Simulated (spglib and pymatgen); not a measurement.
Space group R-3m, hexagonal axes (No. 166); a = b = 3.481 Å, c = 25.455 Å, α = β = 90.00°, γ = 120.00°

```csv
atom,site,symmetry,x,y,z
Lu,3a,-3m,0.0000,0.0000,0.0000
Lu,6c,3m,0.0000,0.0000,0.2217
```

Task: Which reflections appear in the electron diffraction pattern down [110]?

Result: one of each Friedel pair, out to 0.71 1/Å (kinematic intensities, thin crystal, no double diffraction; above 0.5 % of the strongest):

```
hkl       g (1/Å)  d (Å)  I (%)
--------  -------  -----  -----
1 -1 -1     0.334  2.994     22
1 -1 2      0.341  2.934    9.0
009         0.354  2.828    100
1 -1 -4     0.367  2.725     67
1 -1 5      0.385  2.594     64
1 -1 -7     0.431  2.321    6.6
1 -1 8      0.457  2.189     13
1 -1 -10    0.514  1.945     12
1 -1 11     0.545  1.836    4.1
1 -1 -13    0.609  1.642     29
1 -1 14     0.642  1.557     29
2 -2 1      0.665  1.505    7.4
2 -2 -2     0.668  1.497    3.1
2 -2 4      0.682  1.467     24
2 -2 -5     0.692  1.445     24
0 0 18      0.707  1.414     32
```

Coordinates from mp-973571 of the Materials Project (computed, not measured). Analysis: spglib and pymatgen, 0.01 Å.
